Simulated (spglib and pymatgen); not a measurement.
```
CELL_PARAMETERS angstrom
      8.35001     0.00000     0.00000
     -4.17501     7.23132     0.00000
      0.00000     0.00000     6.24881
ATOMIC_POSITIONS crystal
  Y  0.66667 0.33333 0.50000
  Y  0.33333 0.66667 0.50000
  Y  0.33333 0.66667 0.00000
  Y  0.66667 0.33333 0.00000
  Y  0.74146 0.74146 0.25000
  Y  0.25854 0.25854 0.75000
  Y  0.00000 0.74146 0.75000
  Y  0.00000 0.25854 0.25000
  Y  0.25854 0.00000 0.25000
  Y  0.74146 0.00000 0.75000
  Ir 0.39098 0.39098 0.25000
  Ir 0.60902 0.60902 0.75000
  Ir 0.00000 0.39098 0.75000
  Ir 0.00000 0.60902 0.25000
  Ir 0.60902 0.00000 0.25000
  Ir 0.39098 0.00000 0.75000
```

Question: Give it as an XYZ file.

Answer: 
```xyz
16
Lattice="8.3500 0.0000 0.0000 -4.1750 7.2313 0.0000 0.0000 0.0000 6.2488" Properties=species:S:1:pos:R:3 pbc="T T T"
Y      4.1750     2.4104     3.1244
Y      0.0000     4.8209     3.1244
Y      0.0000     4.8209     0.0000
Y      4.1750     2.4104     0.0000
Y      3.0956     5.3617     1.5622
Y      1.0794     1.8696     4.6866
Y     -3.0956     5.3617     4.6866
Y     -1.0794     1.8696     1.5622
Y      2.1588     0.0000     1.5622
Y      6.1912     0.0000     4.6866
Ir     1.6323     2.8273     1.5622
Ir     2.5427     4.4040     4.6866
Ir    -1.6323     2.8273     4.6866
Ir    -2.5427     4.4040     1.5622
Ir     5.0853     0.0000     1.5622
Ir     3.2647     0.0000     4.6866
```

Coordinates from mp-1189119 of the Materials Project (computed, not measured). By spglib and pymatgen, symprec 0.01 Å.
